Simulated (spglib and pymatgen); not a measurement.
Simulated powder pattern, Co Kα, λ = 1.79026 Å (kinematic, ideal powder, no thermal factors, no anomalous dispersion; the 14 strongest lines at most, above 1 %, up to 2θ = 90°):

```tsv
2θ (°)	I/Imax (%)
26.53	29
27.67	100
29.73	21
34.01	34
35.58	20
36.05	39
41.63	35
44.64	17
51.50	25
51.99	23
52.29	17
55.32	17
60.17	25
76.46	23
```

### Question
Pick the candidate that matches the pattern.
(A) YbPrS3, Cmcm (No. 63), a = 4.0077 Å, b = 13.9137 Å, c = 8.8767 Å, α = β = γ = 90.00°
(B) Yb2GeS4, P2₁/m (No. 11), a = 6.4932 Å, b = 6.6608 Å, c = 7.6784 Å, α = γ = 90.00°, β = 107.58°
(C) LaYbS3, Cmcm (No. 63), a = 4.0630 Å, b = 13.9578 Å, c = 8.8723 Å, α = β = γ = 90.00°
(D) YbCeS3, Cmcm (No. 63), a = 3.8681 Å, b = 13.2013 Å, c = 9.2413 Å, α = β = γ = 90.00°

### Answer
C, LaYbS3, Cmcm (No. 63), a = 4.0630 Å, b = 13.9578 Å, c = 8.8723 Å, α = β = γ = 90.00°

Other candidates: YbCeS3, DFT-relaxed, Materials Project mp-1079021; Yb2GeS4, DFT-relaxed, Materials Project mp-1103823; YbPrS3, DFT-relaxed, Materials Project mp-1079995.

The structure is the DFT-relaxed one (GGA, GGA+U or r2SCAN) of Materials Project entry mp-8215. (spglib and pymatgen; tolerance 0.01 Å.)
